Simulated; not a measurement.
# Sensitivity of a calculation on GaP (P1, 2 atoms in the cell) to its settings

```
GaP
1.0
    0.00000     2.72581     2.72581
    2.72581     0.00000     2.72581
    2.72581     2.72581     0.00000
Ga P
1 1
Direct
  0.00576   0.00272   0.99590
  0.24424   0.24728   0.25410
```

Base run A: HSE06, default PAW files made with PBE, self-consistent single point.

Its settings: basis.ecutwfc = 420 eV; kpoints.mp_grid.grid = 6 6 6; kpoints.mp_grid.shift = 0.5 0.5 0.5; hamiltonian.xc = hse06; hamiltonian.pseudopotentials = {kind: paw} (the program's default PAW files); scf.occupations.method = gaussian; scf.occupations.width = 0.01 eV.

The starting cell comes from a database of computed structures (which also holds hypothetical and non-ambient phases and stackings), without a prior relaxation at this level. Its atoms were displaced at random from the sites of space group no. 216. The program's pressure includes its estimate of the finite-basis (Pulay) stress. Another mesh or the band path of this cell gives a smaller gap, so this value is not converged in the mesh.

ΔF is the free energy per atom less that of run A. A dash stands where there is no value to compare (another energy zero or no entropy term, no result, no spin, no clean gap, or a mesh too coarse for one). Absolute energies have different zeros for different potentials, functionals, Hubbard and dispersion terms and are not compared across them.

Runs:
- B: hamiltonian.xc: hse06 → pbe [PBE]
- C: hamiltonian.xc: hse06 → pbe0 [PBE0]
- D: kpoints.mp_grid.grid: 6 6 6 → 5 5 5; kpoints.mp_grid.shift: 0.5 0.5 0.5 → default
- E: scf.convergence.dr2_threshold: default (1e-07 eV) → 1e-10 eV
- F: scf.mixing.algorithm: default (the program chose MSR1) → broyden; scf.mixing.beta: default → 0.2
- G: scf.exx.singularity: default → none
- H: scf.mixing.algorithm: default (the program chose MSR1) → anderson; scf.mixing.ndim: default → 3
- I: scf.mixing.preconditioner: default (the program chose none) → none

```tsv
run	ΔF (meV/atom)	pressure (GPa)	largest force (eV/Å)	gap on the mesh (eV)	k-points
A	0.00	0.73	0.498	2.406	108
B	–	2.53	0.474	1.741	108
C	–	0.49	0.500	3.072	108
D	18.9	0.85	0.499	2.109	63
E	0.00	0.73	0.498	2.406	108
F	0.00	0.73	0.498	2.406	108
G	–	0.73	0.498	2.406	108
H	0.00	0.73	0.498	2.406	108
I	0.00	0.73	0.498	2.406	108
```

Run C against A: The pressure goes from 0.73 to 0.49 GPa, the largest force hardly changes (0.498 to 0.500 eV/Å) and the gap on the mesh goes from 2.406 to 3.072 eV.

Run D against A: The free energy goes up by 18.9 meV/atom, the pressure goes from 0.73 to 0.85 GPa, the largest force moves little (0.498 to 0.499 eV/Å) and the gap on the mesh goes from 2.406 to 2.109 eV.

Keys are those of the program.
